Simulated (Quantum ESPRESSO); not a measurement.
Field gradients of KI from PBE PAW (JTH datasets; density from pw.x of a modified build of Quantum ESPRESSO, gradients reconstructed from it by a script). The input of pw.x:

```
&CONTROL
  calculation = 'scf'
  prefix = 'x'
  pseudo_dir = './pseudo'
  outdir = './out'
  tprnfor = .true.
/
&SYSTEM
  ibrav = 0
  nat = 4
  ntyp = 2
  ecutwfc = 40
  ecutrho = 160
  occupations = 'fixed'
  nbnd = 20
/
&ELECTRONS
  conv_thr = 1e-11
/
ATOMIC_SPECIES
K 39.098 K.GGA_PBE-JTH.UPF
I 126.904 I.GGA_PBE-JTH.UPF
CELL_PARAMETERS angstrom
    2.512660000000    -4.255225000000     0.000000000000
    2.512660000000     4.255225000000     0.000000000000
    0.000000000000     0.000000000000     8.676590000000
ATOMIC_POSITIONS crystal
K      0.500000000000     0.500000000000     0.500000000000
K      0.500000000000     0.500000000000     0.000000000000
I      0.840230000000     0.159770000000     0.250000000000
I      0.159770000000     0.840230000000     0.750000000000
K_POINTS automatic
5 5 3 0 0 0
```
The geometry is a computed Materials Project entry, not a measured one. It is KI in Cmcm; whether this form has been observed was not checked. Stability against distortions was not tested.

Vzz is the sum of three terms, each taken along its main axis: the smooth valence density, the ions (nucleus and frozen core) with the augmentation charges of all other spheres, and the all-electron minus smooth density in the atom's own sphere. The split hangs on the datasets.  Cores are frozen. Against all-electron runs on small test molecules, this scheme's |Vzz| missed by +10 % on K. I had no test against all-electron runs. Spin–orbit coupling is left out, a limit on I.

| site | smooth valence density | ions and other spheres | own sphere | Vzz (a.u.) |
|---|---|---|---|---|
| K (atoms 1, 2) | 0.015 | -0.013 | ___ | ___ |
| I (atoms 3, 4) | -0.003 | 0.005 | ___ | ___ |

### Question
What belongs in the gaps?

### Answer

- K (atoms 1, 2), own sphere: 0.020
- K (atoms 1, 2), Vzz (a.u.): 0.021
- I (atoms 3, 4), own sphere: 0.232
- I (atoms 3, 4), Vzz (a.u.): 0.235
